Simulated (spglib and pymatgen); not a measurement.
Simulated powder pattern, Co Kα, λ = 1.79026 Å (kinematic, ideal powder, no thermal factors, no anomalous dispersion; the 14 strongest lines at most, above 1 %, up to 2θ = 90°):

```tsv
2θ (°)	I/Imax (%)
16.73	25
26.99	27
33.82	36
36.25	51
40.45	100
50.41	7.3
50.65	7.0
52.65	37
60.15	6.4
64.06	23
65.00	39
65.60	18
77.69	12
87.48	10
```

Task: To which candidate does the pattern belong?
(A) Ba(GeRu)2, Fddd, origin choice 1 (No. 70), a = 6.5005 Å, b = 10.5990 Å, c = 12.6057 Å, α = β = γ = 90.00°
(B) Ba2H6Ru, Fm-3m (No. 225), a = b = c = 8.0673 Å, α = β = γ = 90.00°
(C) Ba(PRu)2, I4/mmm (No. 139), a = b = 4.0367 Å, c = 12.3093 Å, α = β = γ = 90.00°
(D) Ba3RuN3, P6₃/m (No. 176), a = b = 8.2290 Å, c = 5.6498 Å, α = β = 90.00°, γ = 120.00°

Result: C, Ba(PRu)2, I4/mmm (No. 139), a = b = 4.0367 Å, c = 12.3093 Å, α = β = γ = 90.00°

Other candidates: Ba2H6Ru, DFT-relaxed, Materials Project mp-697038; Ba3RuN3, DFT-relaxed, Materials Project mp-1029537; Ba(GeRu)2, DFT-relaxed, Materials Project mp-30050.

Coordinates from mp-4484 of the Materials Project (computed, not measured). (spglib and pymatgen; tolerance 0.01 Å.)
